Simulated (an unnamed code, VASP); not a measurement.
# Hf3Cu in two plane-wave programs, part 2 of 2

Wanted: the spread between two codes on one cell, functional and k mesh. The cell is generated by rule, not measured, and may not be a known phase. The cell is taken from a series of runs on this material, whose earlier steps may have relaxed, scaled, displaced or heated it; both programs get it as it stands.

VASP 6.6.1 and the unnamed code.

So far: The starting structure; VASP: relaxation of cell and atoms, PBE with D3(BJ).

The structure was built from a prototype and need not be the compound's stable phase.

## (3) the unnamed code: relaxation of cell and atoms, PBE with D3(BJ)

Level of this step: the unnamed code beside VASP: Kohn-Sham DFT, plane waves, PBE with D3(BJ) (unnamed code).

The unnamed code runs on its default PAW (the set named soft_2) files.

The same cell, functional, mesh and smearing now go to the unnamed code, which takes its cutoff from its data sets.

File input.yaml:

```yaml
crystal:
  lattice:
    - [4.2254724163, 4.2254724163, 0.0]
    - [4.2254724163, 0.0, 4.2254724163]
    - [4.2254724163, 0.0, -4.2254724163]
  atoms:
    - { symbol: Hf, position: [0.4631843551, 0.5368156449, 0.0] }
    - { symbol: Hf, position: [0.5368156449, -0.0368156449, 0.5] }
    - { symbol: Hf, position: [0.0, 0.4631843551, 0.0] }
    - { symbol: Hf, position: [0.0, 0.0368156449, 0.5] }
    - { symbol: Hf, position: [0.5368156449, 0.0, 1.0] }
    - { symbol: Hf, position: [0.4631843551, 0.5, 0.5] }
    - { symbol: Cu, position: [0.0, 0.5, 0.5] }
    - { symbol: Cu, position: [0.0, 0.0, 0.0] }
kpoints:
  mp_grid: { grid: [8, 8, 8] }
hamiltonian:
  xc: pbe
  dispersion: d3bj
scf:
  occupations: { method: methfessel_paxton, width: 0.2 }
output:
  forces: true
  stress: true
  eigenvalues: true
relax:
  adjacent_minimum: "off"
  f_tol: 0.002
  max_steps: 120
  cell: { stress_tol: 0.03 }
```

The run is started by

```bash
dft run input.yaml --threads 8 --pin off --max-ram 14336MiB --backend cpu --events-out ev --progress --plain --runs-dir out
```

Numbers of over 12 decimals in the logs are rounded to 6 here.

The log of the run:

```text
Engine: dft, aarch64-unknown-linux-gnu
Pseudopotentials: kind: paw
Pseudopotential: Hf, paw, valence charge 26, recommended cutoff 420 eV (normal), Hf.paw
Pseudopotential: Cu, paw, valence charge 19, recommended cutoff 420 eV (normal), Cu.paw
Functional definition: PBE
  parameter kappa = 0.804
  parameter beta = 0.066725
  exchange = pbe_x(kappa = kappa, mu = beta*pi^2/3)
  correlation = pbe_c(beta = beta)
Crystal: 8 atoms, lattice volume = 150.888 Å³
Basis set: ecut = 420 eV, 2891 PW (Γ), exchange–correlation on 80×80×80 points (8 copies of the dense FFT grid, shifted against one another)
Bands: 117, of which v1, the nominal top of the filled ones, is band 97 counted from 1 (96 counted from 0)
Symmetry: 12 space group operations
Space group: R-3c (ITA 167), of the structure as read, at distance tolerance 5.3e-5 Å
k-points: 65 of 512
Non-local potential: Hf, projectors of the file, l = 0: 3, l = 1: 2, l = 2: 2, l = 3: 3
Non-local potential: Cu, projectors of the file, l = 0: 3, l = 1: 2, l = 2: 3, l = 3: 1
PAW form: soft (Blöchl's): semilocal exchange-correlation on the pseudo side does not see the compensation charge
PAW one-centre angular grid: Hf, 590 points (default); XC on 64 Gauss nodes
PAW one-centre angular grid: Cu, 590 points (default); XC on 64 Gauss nodes
Initial density: superposition of atomic densities (neutral atoms: chi_scale 0, normalization atom), corrected by the library's trained network
Initial wavefunctions: pseudopotential atomic-orbital guess
Functional: x = pbe(κ = 0.804, μ = 0.219515), c = pbe(β = 0.066725)
SCF iter   1: F=—  HF=-107581.815342 eV  |F-HF|=—  |Δ(HF+E_count)|=         —  Δρ=4.19e-3  dr2=1.61e-2  ethr=1.77e-3  ⟨swp⟩=4.9  Hψ=22279  notcnv=0
preconditioner: auto → Kerker (q_TF=auto, 2.845 Å⁻¹)  [metal: Δε(μ)=0.006 eV  Ē_g=16.079 eV  σ=0.200 eV  W_gap=0.02  n_scr=58 (ndim 8)  ℏωp=38.9 eV  f_vac=0.000  D(μ)=9.39/eV (n_scr^D=112)]
SCF iter   2: F=—  HF=-107581.813552 eV  |F-HF|=—  |Δ(HF+E_count)|=   1.79e-3  S|Δr|=    0.00e0  Δρ=1.90e-3  dr2=4.61e-3  ethr=8.29e-6  ⟨swp⟩=2.0  Hψ=14893  notcnv=0
SCF iter   3: F=—  HF=-107581.813068 eV  |F-HF|=—  |Δ(HF+E_count)|=   4.84e-4  S|Δr|=    0.00e0  Δρ=1.20e-3  dr2=1.67e-3  ethr=2.38e-6  ⟨swp⟩=2.0  Hψ=8544  notcnv=0
SCF iter   4: F=—  HF=-107581.812749 eV  |F-HF|=—  |Δ(HF+E_count)|=   3.20e-4  S|Δr|=    0.00e0  Δρ=2.40e-4  dr2=7.17e-5  ethr=8.58e-7  ⟨swp⟩=2.1  Hψ=10086  notcnv=0
SCF iter   5: F=—  HF=-107581.812762 eV  |F-HF|=—  |Δ(HF+E_count)|=   1.27e-5  S|Δr|=    0.00e0  Δρ=1.61e-4  dr2=3.55e-5  ethr=3.69e-8  ⟨swp⟩=3.0  Hψ=13490  notcnv=0
SCF iter   6: F=—  HF=-107581.812734 eV  |F-HF|=—  |Δ(HF+E_count)|=   2.74e-5  S|Δr|=    0.00e0  Δρ=5.01e-5  dr2=3.64e-6  ethr=1.83e-8  ⟨swp⟩=2.0  Hψ=12795  notcnv=0
SCF iter   7: F=—  HF=-107581.812734 eV  |F-HF|=—  |Δ(HF+E_count)|=   2.55e-9  S|Δr|=    0.00e0  Δρ=1.06e-5  dr2=1.08e-7  ethr=1.88e-9  ⟨swp⟩=2.4  Hψ=13332  notcnv=0
SCF iter   8: F=-107581.812734 eV  HF=-107581.812734 eV  |F-HF|=3.73e-8  |Δ(HF+E_count)|=   1.47e-7  S|Δr|=    0.00e0  Δρ=5.25e-6  dr2=3.73e-8  ethr=5.15e-11  ⟨swp⟩=13.1  Hψ=40721  notcnv=0
SCF 1 converged in 8 iterations: F = -107581.812734 eV  dr2 = 3.73e-8
  greatest PAW one-centre occupation: 1.000 electrons in one spin orbital (limit 2), on the Cu atom at site 7 (counted from 0), in its partial waves of l = 0
relax step   1: F+E_penalty+E_count = -107581.81273430 eV  Δ(F+E_penalty+E_count) = +0.000e0 eV  max|allowed force component| = 2.544e-2 eV/Å  Δτ_max = 0.0000 Å  P = +0.283 GPa  Ω = 150.888 Å³  (8 SCF iters, dr2 threshold 1.00e-7 eV, accepted)
Crystal: 8 atoms, lattice volume = 152.302 Å³
Basis set: ecut = 420 eV, 2951 PW (Γ), exchange–correlation on 80×80×80 points (8 copies of the dense FFT grid, shifted against one another)
Initial density: handed on by an earlier stage of this run
Initial wavefunctions: those handed on with the density
iter 1 solved again at ethr=2.19e-5 eV; its pass at ethr=3.10e-3 eV (dr2=4.25e-2 eV) is discarded
SCF iter   1: F=—  HF=-107581.831859 eV  |F-HF|=—  |Δ(HF+E_count)|=         —  Δρ=5.34e-3  dr2=4.27e-2  ethr=2.19e-5  ⟨swp⟩=1.9  Hψ=31999  notcnv=0
preconditioner: auto → Kerker (q_TF=auto, 2.841 Å⁻¹)  [metal: Δε(μ)=0.003 eV  Ē_g=16.061 eV  σ=0.200 eV  W_gap=0.01  n_scr=58 (ndim 8)  ℏωp=38.8 eV  f_vac=0.000  D(μ)=9.11/eV (n_scr^D=88)]
SCF iter   2: F=—  HF=-107581.827232 eV  |F-HF|=—  |Δ(HF+E_count)|=   4.63e-3  S|Δr|=    0.00e0  Δρ=1.68e-3  dr2=6.76e-3  ethr=2.19e-5  ⟨swp⟩=2.0  Hψ=8289  notcnv=0
SCF iter   3: F=—  HF=-107581.825837 eV  |F-HF|=—  |Δ(HF+E_count)|=   1.39e-3  S|Δr|=    0.00e0  Δρ=1.09e-3  dr2=2.72e-3  ethr=3.48e-6  ⟨swp⟩=2.0  Hψ=9939  notcnv=0
SCF iter   4: F=—  HF=-107581.825474 eV  |F-HF|=—  |Δ(HF+E_count)|=   3.63e-4  S|Δr|=    0.00e0  Δρ=2.56e-4  dr2=7.91e-5  ethr=1.40e-6  ⟨swp⟩=2.0  Hψ=9041  notcnv=0
[...]
SCF iter   3: F=—  HF=-107581.829992 eV  |F-HF|=—  |Δ(HF+E_count)|=  4.37e-11  S|Δr|=    0.00e0  Δρ=2.29e-7  dr2=4.82e-11  ethr=1.00e-12  ⟨swp⟩=1.0  Hψ=7605  notcnv=0
SCF iter   4: F=-107581.829992 eV  HF=-107581.829992 eV  |F-HF|=2.91e-11  |Δ(HF+E_count)|=    0.00e0  S|Δr|=    0.00e0  Δρ=5.73e-8  dr2=5.43e-12  ethr=1.00e-12  ⟨swp⟩=12.4  Hψ=48355  notcnv=0
SCF 7 converged in 4 iterations: F = -107581.829992 eV  dr2 = 5.43e-12
relax step   7: F+E_penalty+E_count = -107581.82999213 eV  Δ(F+E_penalty+E_count) = -6.173e-6 eV  max|allowed force component| = 3.323e-5 eV/Å  Δτ_max = 0.0000 Å  P = +0.001 GPa  Ω = 151.545 Å³  stress off target by 2.30e-3 GPa  SCF on the basis re-selected at this cell (its energy is not comparable with the rows above)  (4 SCF iters)
basis re-selected at this cell: Δ(F+E_penalty+E_count) = -6.173e-6 eV, ΔP = -0.000 GPa vs the last step (what re-selecting the basis moved, of the pressure what is left beyond the Pulay correction that the steps carried, after the strain that the cell walked since its last selection, with what the two solves' SCF thresholds leave and, on support functions, any second-order correction that the steps lacked; it is no m [...]
SCF converged after 4 iterations
Stability not checked: this state was not tested for a lower state beside it, because cold or Methfessel-Paxton smearing, or corrected tetrahedra, fill the levels in a way that the test cannot read (fill_not_monotonic; see scf.lower_state_search)
Free energy (F): -107581.829992 eV
Harris-Foulkes:  -107581.829992 eV  (|F-HF|=2.91e-11)
Internal energy: -107581.825896 eV  (E = F + TS)
E sigma→0 (E₀):  -107581.828968 eV
Entropy (-TS):   -0.004096 eV (-0.512 meV/atom)
Fermi energy:    20.124660 eV
--- Per-component energies (eV) ---
  E_band       = -305.953253
  E_kinetic    = 3159.797094
  E_local      = -37830.609208  (includes V_loc(G=0)·N_el)
  E_nonlocal   = -6697.523874
  E_hartree    = 17630.120652
  E_xc         = -1986.297372
  E_vxc        = -1837.021829  (∫ρ·V_xc dr)
  E_paw        = -44885.492817  (= ΣΔE_a)
  E_vpaw       = 7639.162942  (= ΣTr[D̂ρ^β])
  E_aug_tail   = 0.000562  (compensation charges beyond the density's cutoff)
  E_ewald      = -36967.912811
  E_disp       = -3.908122  (pairwise vdW)
  E_smearing   = -0.004096  (= −TS)
  E_closure    = -0.000000  (closes the sum)
  Σ components = -107581.829992   (vs F -107581.829992, Δ=0.00e0)
--- Forces (eV/Å), atoms counted from 1 ---
  atom   1  Hf     0.00000000    -0.00003323     0.00003323
  atom   2  Hf    -0.00000000     0.00003323    -0.00003323
  atom   3  Hf    -0.00003323     0.00000000    -0.00003323
  atom   4  Hf     0.00003323    -0.00000000     0.00003323
  atom   5  Hf     0.00003323     0.00003323     0.00000000
  atom   6  Hf    -0.00003323    -0.00003323    -0.00000000
  atom   7  Cu    -0.00000000    -0.00000000    -0.00000000
  atom   8  Cu     0.00000000     0.00000000     0.00000000
  max |Σ_I F_I| component: 9.25e-18 eV/Å
--- Stress (GPa, compression-positive) ---
        0.000658      -0.000823      -0.000823
       -0.000823       0.000658       0.000823
       -0.000823       0.000823       0.000658
  P = ⅓ Tr σ = 0.0007 GPa (0.007 kbar)
--- Band table (eV; the first three rows and the last of 65) ---
  k-point 0: bands = [... 93 lower, 19.4934, 19.4934, 20.1979, 20.6034, 20.6034, 20.7817, 21.1495, 21.1495, ... 16 higher]
  k-point 1: bands = [... 93 lower, 19.4582, 19.4582, 20.0134, 20.4823, 20.4823, 20.8081, 21.0064, 21.1719, ... 16 higher]
  k-point 2: bands = [... 93 lower, 19.4975, 19.4975, 19.5477, 20.3164, 20.3164, 20.5862, 20.6966, 21.1166, ... 16 higher]
  k-point 64: bands = [... 93 lower, 19.2083, 19.5378, 19.8311, 19.9214, 20.2899, 20.5530, 20.7008, 20.9523, ... 16 higher]
--- Relaxed structure (5 steps of the walk, 5 accepted, 2 SCFs on fresh bases) ---
  F+E_penalty+E_count = -107581.82999213 eV   max|allowed force component| = 3.323e-5 eV/Å   (the final SCF, on the basis selected at the relaxed cell)
  cell:  # Å, volume = 151.5447 Å³
    - [4.198873, 4.198873, 0.0]
    - [4.198873, -6.938893903907228e-18, 4.198873]
    - [4.264818, -0.065944, -4.264818]
  atoms:
    - { symbol: Hf, position: [0.458999, 0.541001, -1.1102230246251565e-16] }
    - { symbol: Hf, position: [0.541001, -0.041001, 0.500000] }
    - { symbol: Hf, position: [8.673617379884035e-19, 0.458999, 0.0] }
    - { symbol: Hf, position: [4.336808689942018e-19, 0.041001, 0.500000] }
    - { symbol: Hf, position: [0.541001, 1.1102230246251565e-16, 1.000000] }
    - { symbol: Hf, position: [0.458999, 0.500000, 0.500000] }
    - { symbol: Cu, position: [9.283481101907132e-19, 0.5, 0.500000] }
    - { symbol: Cu, position: [0, 0, 0] }
```

Run time: 2.2 min. Hardware: 8 threads of Arm Neoverse N1, shared host; peak memory 1.5 GiB.

The column dr2 measures how far the density is from self-consistency, as an energy; F and HF (Harris–Foulkes) agree once it is small.

## (4) Comparison

Known differences besides the potentials themselves: the data sets hold 194 valence electrons in the unnamed code (on its default PAW (the set named soft_2) files) and 82 in VASP; the cutoff is 420 eV in the unnamed code and 600 eV in VASP; the unnamed code adds a Pulay correction to the stress that steers its cell, VASP none. Total energies have different zeros and are not compared.

The two programs side by side:

```csv
quantity,unnamed code,VASP,difference
volume (Å³),151.54,151.12,+0.28 %
"edge a after relaxation, in the typed setting (Å)",5.938,5.932,+0.10 %
"edge c after relaxation, in the typed setting (Å)",6.032,6.027,+0.08 %
```

## (5) What came out

* difference in volume (relaxation of cell and atoms, PBE with D3(BJ)): 0.28 %

**Reading.** The difference in volume is 0.28 % (relaxation of cell and atoms, PBE with D3(BJ)), within the 1.2 % picked in this series as the mark of a large difference, as far as the stopping tolerances let one tell. The data sets hold unlike numbers of valence electrons (194 in the unnamed code and 82 in VASP), so part of the differences may come from the potentials. Such differences can come from data sets, numerical settings and the points named under the comparisons, not from the functional's error against experiment.

[Lines on the potential files, build, host, timing and source positions are cut from VASP's logs without a mark.]

[Logs are printed without paths, hosts, clocks, repeated set-up lines and the standing remarks that a program may print on its own settings, such as how far it seeks lower states.]

[Hosts, paths, dates, database ids (printed as entryN), source tags and the programs' standing remarks are cut or masked in the printed files.]

[VASP runs that did not converge can be left out without a line of their own.]
